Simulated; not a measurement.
DFT, PBE, plane waves, the program's default PAW files, spin-polarised: GdSi2Rh3, atoms displaced (from the phase in space group 191, mp-622508) (Si2Rh3Gd), 6 atoms, spin-polarised from a ferromagnetic start (7 μB on Gd). Basis and mesh were picked for this test and aren't claimed converged.

```
Item                                                               Result
---------------------------------------  --------------------------------
cell                                     5.51, 5.51, 3.65 Å; 90, 90, 120°
distance to the nearest atom                               2.36 to 3.15 Å
task                                                                   md
k mesh                                                              4×4×4
hamiltonian.xc                                                        pbe
kind of files                                                         paw
scf.occupations.method                                        fermi_dirac
scf.occupations.width                                             0.05 eV
output.forces                                                        true
magnetization.spin_polarized                                         true
md.timestep                                                          1 fs
md.n_steps                                                             12
md.ensemble                                                           nve
md.temperature                                                      600 K
md.initial_velocities                                   maxwell_boltzmann
md.seed                                                                 7
binding of workers (--pin)                                            off
k-point pools (--kpoint-pools)                                          1
memory maximum (--max-ram)                                           8GiB
accuracy                                                 medium (default)
basis.precision                                            auto (default)
basis.xc_grid                                                 2 (default)
scf.mixing.algorithm                                       auto (default)
scf.mixing.preconditioner                                  auto (default)
scf.convergence.dr2_threshold                             6e-09 (default)
scf.lower_state_search                                    light (default)
k-points after symmetry (for each spin)                                36
bands at the start                                                     51
electrons                                                              77
plane waves at Γ                                                     1831
cutoff (eV)                                                           420
FFT grid                                                         40×40×25
symmetry operations                                                     1
```

One run each.

All on 4 threads. The settings tried:
- md.density_extrapolation = second_order, scf.eigensolver.kind = auto (default)
- md.density_extrapolation = not set, scf.eigensolver.kind = davidson
- md.density_extrapolation = transplant, scf.eigensolver.kind = auto (default)
- md.density_extrapolation = not set, scf.eigensolver.kind = auto (default)
- md.density_extrapolation = none, scf.eigensolver.kind = auto (default)

### Question
Which settings need the fewest SCF iterations (all cycles of the run, searches included), which the most, and do any fail to converge?

### Answer
Fewest SCF iterations (all cycles of the run, searches included): md.density_extrapolation = second_order, scf.eigensolver.kind = auto (default) (59). Most among those that reach the base run's result: md.density_extrapolation = none, scf.eigensolver.kind = auto (default) (137). All converged.

| setting | SCF iterations (all cycles of the run, searches included) | applications of H to a band | end |
|---|---|---|---|
| md.density_extrapolation = second_order, scf.eigensolver.kind = auto (default) | 59 | 541977 | converged |
| md.density_extrapolation = not set, scf.eigensolver.kind = auto (default) | 81 | 610585 | converged |
| md.density_extrapolation = not set, scf.eigensolver.kind = davidson | 81 | 890451 | converged |
| md.density_extrapolation = transplant, scf.eigensolver.kind = auto (default) | 97 | 734129 | converged |
| md.density_extrapolation = none, scf.eigensolver.kind = auto (default) | 137 | 968030 | converged |

An iteration's cost differs between solvers, so these counts don't give the time. 2 planned settings were not run, for want of time.

Keys are those of the program.
